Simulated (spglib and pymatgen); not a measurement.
Space group Cmcm (No. 63); a = 4.011 Å, b = 10.385 Å, c = 5.722 Å, α = β = γ = 90.00°

```
atom  site  symmetry       x       y       z
----  ----  --------  ------  ------  ------
Ho      4c       m2m  0.0000  0.6899  0.2500
Al      4a     2/m..  0.0000  0.0000  0.0000
Ge      4c       m2m  0.0000  0.3940  0.2500
```

Problem. What layers does a cut along (110) meet, and what is the surface unit cell?

Solution. Surface mesh 5.566 Å × 5.722 Å, angle 90.0°, area 31.85 Å². The stacking repeats (up to a lateral shift) every 3.742 Å. Layers (atoms within 0.1 Å grouped), per mesh:

```tsv
layer	height (Å)	atoms	gap to next (Å)
1	0.00	Al2	1.16
2	1.16	Ho	0.31
3	1.47	Ge	0.79
4	2.27	Ge	0.31
5	2.58	Ho	1.16
```

The structure is the DFT-relaxed one (GGA, GGA+U or r2SCAN) of Materials Project entry mp-1077785. By spglib and pymatgen, symprec 0.01 Å.
